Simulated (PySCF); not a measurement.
Gas-phase reaction: GaHCl2 + 2 Ga2O + 4 Cl2 ⇌ 5 GaCl2 + HO2

Computed with PySCF and rigid-rotor harmonic-oscillator thermochemistry at 1 bar. † marks an energy on the PBE0/def2-TZVP geometry and frequencies; other levels use their own. MP2 and CCSD(T) freeze the core. Open shells (unrestricted): GaCl2 (multiplicity 2), HO2 (multiplicity 2); the rest are closed-shell singlets. Ga: all electrons, no relativistic terms. GaHCl2, GaCl2: computed as isolated molecules; such fragments, hydroxides, amides, oligomers or adducts are transient or little studied in the gas. MP2 isn't extrapolated to the basis-set limit; its ΔH°(298 K) is -469.4 kJ in def2-SVP and -361.6 kJ in def2-TZVPP. CCSD(T) isn't extrapolated to the basis-set limit; its ΔH°(298 K) is -426.5 kJ in def2-SVP and -349.6 kJ in def2-TZVPP. The harmonic model lacks anharmonicity and excited electronic states, which grow with temperature; levels with a mode under 35 cm⁻¹ are left out. Soft modes under 120 cm⁻¹ make the harmonic entropy rough for Ga2O, GaCl2.

```
level                ΔE electronic, kJ  ΔH°(298 K), kJ  ΔS°(298 K), J/K  ΔG°(1600 K), kJ
-------------------  -----------------  --------------  ---------------  ---------------
CCSD(T)/def2-SVP†                 -436            -426              -24             -374
CCSD(T)/def2-TZVPP†               -359            -350              -24             -297
HF/def2-TZVP†                     -669            -660              -24             -607
M06-2X/def2-TZVP†                 -424            -415              -24             -362
MP2/def2-TZVPP†                   -371            -362              -24             -309
PBE0/def2-SVP†                    -516            -507              -24             -454
PBE0/def2-TZVP                    -417            -407              -24             -355
r2SCAN/def2-TZVP†                 -465            -456              -24             -403
LDA/def2-TZVP†                    -306            -297              -24             -245
```
ΔH° is lowest at HF/def2-TZVP† and highest at LDA/def2-TZVP†. No reference value is set beside these.
